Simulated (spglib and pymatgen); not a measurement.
Total pair distribution g(r) of the ideal crystal, all pairs weighted alike, broadened by a Gaussian of σ = 0.08 Å:

```
r (Å) | g(r)
      2.4 |  0.00
      2.5 |  0.01
      2.6 | ## 0.39
      2.7 | ############## 2.78
      2.8 | ############################## 5.80
      2.9 | ################### 3.75
      3.0 | #### 0.71
      3.1 |  0.04
      3.2 |  0.00
      3.3 |  0.00
      3.4 |  0.00
      3.5 |  0.00
      3.6 |  0.03
      3.7 | ## 0.30
      3.8 | ###### 1.20
      3.9 | ################# 3.30
      4.0 | ########################### 5.27
      4.1 | ############### 2.89
      4.2 | ## 0.47
      4.3 |  0.02
      4.4 |  0.00
      4.5 |  0.05
      4.6 | # 0.19
      4.7 | ## 0.37
      4.8 | ######## 1.50
      4.9 | ############# 2.49
      5.0 | ###### 1.20
      5.1 | # 0.18
      5.2 |  0.01
      5.3 |  0.01
      5.4 | # 0.13
      5.5 | ### 0.59
      5.6 | ###### 1.11
      5.7 | ###### 1.11
      5.8 | ## 0.38
      5.9 |  0.05
      6.0 | # 0.24
```

Q: Which structure gives this pair distribution?
A. Y2Nb3Ge4, Pnma (No. 62), a = 7.0026 Å, b = 13.5661 Å, c = 7.1923 Å, α = β = γ = 90.00°
B. Y4GeS3, R-3m, hexagonal axes (No. 166), a = b = 3.9929 Å, c = 38.8787 Å, α = β = 90.00°, γ = 120.00°
C. Ce4(YS2)11, C2/m (No. 12), a = 39.2600 Å, b = 3.9589 Å, c = 11.4077 Å, α = γ = 90.00°, β = 91.61°
D. Y4MgS7, Cm (No. 8), a = 12.6171 Å, b = 3.8108 Å, c = 11.4993 Å, α = γ = 90.00°, β = 104.89°

A: B, Y4GeS3, R-3m, hexagonal axes (No. 166), a = b = 3.9929 Å, c = 38.8787 Å, α = β = 90.00°, γ = 120.00°

Other candidates: Y4MgS7, DFT-relaxed, Materials Project mp-1216098; Y2Nb3Ge4, DFT-relaxed, Materials Project mp-1197535; Ce4(YS2)11, DFT-relaxed, Materials Project mp-1199263.

Coordinates from mp-1216063 of the Materials Project (computed, not measured). Analysis: spglib and pymatgen, 0.01 Å.
